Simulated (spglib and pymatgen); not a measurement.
## HfSi in Pnma

Space group Pnma (No. 62); a = 6.862 Å, b = 3.768 Å, c = 5.223 Å, α = 90.00°, β = 90.00°, γ = 90.00°

| atom | site | symmetry | x | y | z |
|---|---|---|---|---|---|
| Hf | 4c | .m. | 0.1751 | 0.2500 | 0.1256 |
| Si | 4c | .m. | 0.0431 | 0.2500 | 0.6391 |

In the conventional cell, repeated periodically, the Si atom at (0.0431, 0.2500, 0.6391) of the first cell is replaced by Sc; no atom relaxes.

Which space group has the crystal after this change?

Monoclinic, point group m (order 2, from 8), Pearson symbol mP8. (No energy is implied.) Sites in one of the equivalent settings:

Space group Pm (No. 6); a = 5.2234 Å, b = 3.7682 Å, c = 6.8624 Å, α = β = γ = 90.00°

```csv
atom,site,symmetry,x,y,z
Hf,1b,m,0.3744,0.5000,0.6751
Hf,1a,m,0.6256,0.0000,0.3249
Hf,1a,m,0.8744,0.0000,0.8249
Hf,1b,m,0.1256,0.5000,0.1751
Si,1b,m,0.8609,0.5000,0.5431
Si,1a,m,0.1391,0.0000,0.4569
Si,1a,m,0.3609,0.0000,0.9569
Sc,1b,m,0.6391,0.5000,0.0431
```

The structure is the DFT-relaxed one (GGA, GGA+U or r2SCAN) of Materials Project entry mp-1042. Worked out with spglib and pymatgen to 0.01 Å.
